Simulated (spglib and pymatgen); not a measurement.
Input:

```
AlCuGeSe4
1.0
   -2.79243     2.79243     5.38195
    2.79243    -2.79243     5.38195
    2.79243     2.79243    -5.38195
Al Cu Ge Se
1 1 1 4
Direct
  0.75000   0.25000   0.50000
  0.00000   0.00000   0.00000
  0.50000   0.50000   0.00000
  0.13014   0.10664   0.50100
  0.89336   0.39436   0.02350
  0.60564   0.62914   0.49900
  0.37086   0.86986   0.97650
```

Problem. Find the space group, the conventional cell and the occupied Wyckoff positions.

Solution. Tetragonal, point group -4, Pearson symbol tI14; the primitive cell holds 7 atoms. Sites, in one of the equivalent choices of origin:

Space group I-4 (No. 82); a = 5.5849 Å, b = 5.5849 Å, c = 10.7639 Å, α = 90.00°, β = 90.00°, γ = 90.00°

```tsv
atom	site	symmetry	x	y	z
Al	2c	-4..	0.0000	0.5000	0.2500
Cu	2a	-4..	0.0000	0.0000	0.0000
Ge	2b	-4..	0.0000	0.0000	0.5000
Se	8g	1	0.2612	0.2377	0.3679
```

The structure is the DFT-relaxed one (GGA, GGA+U or r2SCAN) of Materials Project entry mp-1228980. Analysis: spglib and pymatgen, 0.01 Å.
